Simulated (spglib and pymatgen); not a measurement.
# Ti5TlS8 in C2/m

Space group C2/m (No. 12); a = 17.777 Å, b = 3.446 Å, c = 8.930 Å, α = γ = 90.00°, β = 104.54°

```json
[
 {"atom": "Ti", "site": "4i", "symmetry": "m", "x": "0.2931", "y": "0.5000", "z": "0.1492"},
 {"atom": "Ti", "site": "4i", "symmetry": "m", "x": "0.1636", "y": "0.0000", "z": "0.4921"},
 {"atom": "Ti", "site": "2d", "symmetry": "2/m", "x": "0.0000", "y": "0.5000", "z": "0.5000"},
 {"atom": "Tl", "site": "2a", "symmetry": "2/m", "x": "0.0000", "y": "0.0000", "z": "0.0000"},
 {"atom": "S", "site": "4i", "symmetry": "m", "x": "0.0759", "y": "0.0000", "z": "0.6629"},
 {"atom": "S", "site": "4i", "symmetry": "m", "x": "0.3380", "y": "0.0000", "z": "0.0039"},
 {"atom": "S", "site": "4i", "symmetry": "m", "x": "0.0883", "y": "0.5000", "z": "0.3291"},
 {"atom": "S", "site": "4i", "symmetry": "m", "x": "0.2583", "y": "0.0000", "z": "0.3314"}
]
```

Question: Do the factor-group analysis of the Γ-point phonons.

Answer: Point group 2/m, 14 atoms in the primitive cell, 42 modes. Γ = 12Ag + 6Bg + 8Au + 16Bu. Acoustic: Au + 2Bu. IR active: 7Au + 14Bu. Raman active: 12Ag + 6Bg. Silent: none. (Labels as in phonopy's character tables, standard setting.)

Structure: Materials Project mp-1101049, relaxed with DFT. Analysis: spglib and pymatgen, 0.01 Å.
